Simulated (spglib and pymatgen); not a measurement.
Sm3S4: cubic, a = 8.4698 Å, b = 8.4698 Å, c = 8.4698 Å, α = 90.00°, β = 90.00°, γ = 90.00°.

**Question.** Compute d for (1 -1 0) and (133) and their interplanar angle.

**Answer.** d(1 -1 0) = 5.989 Å, d(133) = 1.943 Å, angle between normals 108.9°; both lie in the zone [-3 -3 4].

**Question.** Give the spacings of the planes (-1 3 -2) and (0 2 -1) and the angle between them.

**Answer.** d(-1 3 -2) = 2.264 Å, d(0 2 -1) = 3.788 Å, angle between normals 17.0°; both lie in the zone [1 -1 -2].

**Question.** Compute d for (-2 1 3) and (201) and their interplanar angle.

**Answer.** d(-2 1 3) = 2.264 Å, d(201) = 3.788 Å, angle between normals 96.9°; both lie in the zone [1 8 -2].

Coordinates from mp-2038 of the Materials Project (computed, not measured). Analysis: spglib and pymatgen, 0.01 Å.
